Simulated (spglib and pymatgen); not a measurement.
An unreduced description of a crystal follows.

```
Zr5TePb3
1.0
    0.00000     0.00000     6.18302
   -8.84633     0.00000     0.00000
   13.26950    -7.66115     0.00000
Pb Te Zr
6 2 10
Direct
  0.74946   0.35599   0.75412
  0.74946   0.52242   0.14293
  0.24946   0.96718   0.36531
  0.24946   0.13361   0.14293
  0.24946   0.13361   0.75412
  0.74946   0.35599   0.36531
  0.49946   0.74480   0.75412
  0.99946   0.74480   0.75412
  0.24946   0.46739   0.47671
  0.74946   0.02221   0.03153
  0.24946   0.46739   0.75412
  0.49946   0.74480   0.08746
  0.49946   0.74480   0.42079
  0.74946   0.02221   0.75412
  0.99946   0.74480   0.08746
  0.99946   0.74480   0.42079
  0.74946   0.18998   0.47671
  0.24946   0.29962   0.03153
```

Question: What is the symmetry of this crystal? Give space group, standard cell and sites.

Answer: Hexagonal, point group 6/mmm, Pearson symbol hP18; the primitive cell holds 18 atoms. Sites, in one of the equivalent choices of origin:

Space group P6₃/mcm (No. 193); a = 8.8463 Å, b = 8.8463 Å, c = 6.1830 Å, α = 90.00°, β = 90.00°, γ = 120.00°

```
atom  site  symmetry       x       y       z
----  ----  --------  ------  ------  ------
Zr      4d       3.2  0.3333  0.6667  0.0000
Zr      6g       m2m  0.2774  0.2774  0.2500
Te      2b      -3.m  0.0000  0.0000  0.0000
Pb      6g       m2m  0.6112  0.6112  0.2500
```

Coordinates from mp-1189342 of the Materials Project (computed, not measured). Worked out with spglib and pymatgen to 0.01 Å.
